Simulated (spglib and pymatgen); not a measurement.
**TmZn in Pm-3m**

```cif
data_TmZn
_chemical_formula_sum 'Tm1 Zn1'
_space_group_name_H-M_alt 'Pm-3m'
_space_group_IT_number 221
_space_group_name_Hall '-P 4 2 3'
_cell_length_a 3.49373
_cell_length_b 3.49373
_cell_length_c 3.49373
_cell_angle_alpha 90.000
_cell_angle_beta 90.000
_cell_angle_gamma 90.000
loop_
_atom_site_label
_atom_site_type_symbol
_atom_site_symmetry_multiplicity
_atom_site_Wyckoff_symbol
_atom_site_fract_x
_atom_site_fract_y
_atom_site_fract_z
_atom_site_occupancy
Tm1 Tm 1 a 0.00000 0.00000 0.00000 1
Zn1 Zn 1 b 0.50000 0.50000 0.50000 1
```

**Question.** Describe the stacking of atomic layers parallel to (110) and the surface mesh of an ideal cut.

**Answer.** Surface mesh 3.494 Å × 4.941 Å, angle 90.0°, area 17.26 Å². The stacking repeats (up to a lateral shift) every 2.470 Å. Layers (atoms within 0.1 Å grouped), per mesh:

```tsv
layer	height (Å)	atoms	gap to next (Å)
1	0.00	Tm Zn	2.47
```

Coordinates from mp-2316 of the Materials Project (computed, not measured). (spglib and pymatgen; tolerance 0.01 Å.)
